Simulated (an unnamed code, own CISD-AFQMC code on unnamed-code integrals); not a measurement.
CH2, SMILES `[CH2]` (lower triplet) (charge 0, multiplicity 3). This triplet lies 0.39 eV below the relaxed singlet at the level composite: frozen-core CCSD(T) with HF/cc-pV5Z and the correlation energy extrapolated as X^-3 from cc-pVQZ and cc-pV5Z, plus full CI minus CCSD(T) in cc-pVDZ // PBE0-D3(BJ)/def2-TZVP (unnamed code).

Cartesian coordinates (Å):
SMILES: [CH2]
```xyz
3

C     -0.0007     0.2765     0.0000
H      0.9964    -0.1357     0.0000
H     -0.9957    -0.1408     0.0000
```
Charge 0, spin multiplicity 3.

Frozen-core energies in cc-pVTZ from the unnamed code at a geometry from PBE0-D3(BJ)/def2-TZVP; the HF reference has <S^2> = 2.02 and the T1 diagnostic is 0.011.

```csv
level,energy (Ha),difference from CCSDTQ (mHa)
HF,-38.93760,140.80
MP2,-39.05538,23.02
CCSD,-39.07443,3.97
CCSD(T),-39.07783,0.57
CCSDT,-39.07832,0.08
CCSDT(Q),-39.07839,0.01
"phaseless AFQMC, CISD trial (own CISD-AFQMC code on the unnamed code integrals; ±0.06 mHa)",-39.07828,0.12
CCSDTQ,-39.07840,0.00
```
